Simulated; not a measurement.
Worked example: self-consistent single point of K₂SnS₃ (P1, 12 atoms in the cell) in the unnamed code.

Computed with HSE06, default PAW files made with PBE (plane waves; the unnamed code).

```
K2SnS3
1.0
    6.77196     0.00000     0.00000
    2.93136     6.88733     0.00000
    2.40655     1.20791     7.80896
K Sn S
4 2 6
Direct
  0.14428   0.45193   0.19300
  0.84331   0.55256   0.80755
  0.59483   0.20860   0.61306
  0.41600   0.78804   0.37714
  0.85415   0.06802   0.19543
  0.14469   0.92419   0.81463
  0.13908   0.17915   0.57090
  0.85879   0.81581   0.42830
  0.66436   0.39970   0.21573
  0.34757   0.60874   0.78916
  0.22019   0.05155   0.02832
  0.77277   0.95173   0.96678
```

Reference input (self-consistent single point, DFT, PBE0, plane waves, default PAW files made with PBE): basis.ecutwfc = 420 eV; kpoints.mp_grid.grid = 2 2 2; hamiltonian.xc = pbe0; hamiltonian.pseudopotentials = {kind: paw} (the program's default PAW files); scf.occupations.method = fixed. This run's input differs from it in these lines:

Input for the unnamed code:
```diff
@@ -25,3 +25,3 @@
 hamiltonian:
-  xc: pbe0
+  xc: hse06
   pseudopotentials:
```

Output, abridged:

```
   [... inner SCF lines left out ...]
SCF 1 stopped early in 3 iterations: F = -23622.898964 eV  dr2 = 1.46e-4
Functional: x = pbe(κ = 0.804, μ = 0.2195149727645171) + 0.25 (exact − pbe) at short range (hse, ω = 0.20786987370883472 Å⁻¹), c = pbe(β = 0.06672455060314922); HSE06 as pw.x's `hse` composes it (authors' and Libxc's form: `xc: wpbeh`)
Exchange kernel: α = 0.2500, screened, ω = 0.2079 Å⁻¹, Wigner–Seitz truncation, v(0) = 1022.2327 eV·Å³, q-mesh 2×2×2, nearest image of the exchange supercell L = 13.54 Å, pair-density grid 27×32×36, without the augmentation charges, whose exchange [...]
SCF 2 stopped early in 7 iterations: F = -23638.498684 eV  dr2 = 4.32e-6
hybrid outer 1: dexx = +2.386e-2 eV, tail = 7.70e-5 eV
Exchange kernel: α = 0.2500, screened, ω = 0.2079 Å⁻¹, Wigner–Seitz truncation, v(0) = 1022.2327 eV·Å³, q-mesh 2×2×2, nearest image of the exchange supercell L = 13.54 Å, pair-density grid 27×32×36, without the augmentation charges, whose exchange [...]
SCF 3 converged in 5 iterations: F = -23638.498566 eV  dr2 = 1.81e-9
hybrid outer 2: dexx = +8.634e-7 eV, tail = 2.48e-8 eV, Δε = 2.00e-3 eV (about 5.55e-5 eV left of the loop's levels), ΔF = 6.41e-3 eV/Å (tail 7.95e-4)
the search or the solves at the SCF's close seem to have found levels that the self-consistency loop had missed (the run counts 1) …
hybrid SCF converged: 2 outer / 12 inner (+3 warm-up), last move |dexx| = 8.63e-7 eV, tail = 2.48e-8 eV
Stability not checked (fock_operator)
Free energy (F): -23638.498566 eV
Frozen-core exchange: fock
Internal energy: -23638.498566 eV  (E = F + TS)
E sigma→0 (E₀):  -23638.498566 eV
Fermi energy:    2.613274 eV
--- Forces (eV/Å), atoms counted from 1 ---
   [... lines left out ...]
  atom  12  S     -0.04035087     0.19086330     0.31206048
--- Stress (GPa, compression-positive) ---
        0.579773      -0.340018      -0.204126
       -0.340018       1.313542       0.479504
       -0.204126       0.479504       0.163891
  P = ⅓ Tr σ = 0.6857 GPa (6.857 kbar)
  The stress holds the Pulay correction. Without it, at fixed plane waves, as pw.x and ABINIT print it: P = 0.6616 GPa
```

The run converged, with 15 iterations in all over 3 SCF loops. Against the reference run the pressure hardly changes (0.61 to 0.69 GPa), the largest force hardly changes (1.934 to 1.931 eV/Å) and the gap on the mesh goes from 4.087 to 3.370 eV.

The starting cell comes from a database of computed structures (which also holds hypothetical and non-ambient phases and stackings), without a prior relaxation at this level. Its atoms were displaced at random from the sites of space group no. 2. Forces in this geometry exceed 1 eV/Å. The unnamed code's pressure includes its estimate of the finite-basis (Pulay) stress.

Cost on one core of a shared machine: roughly 10 min.
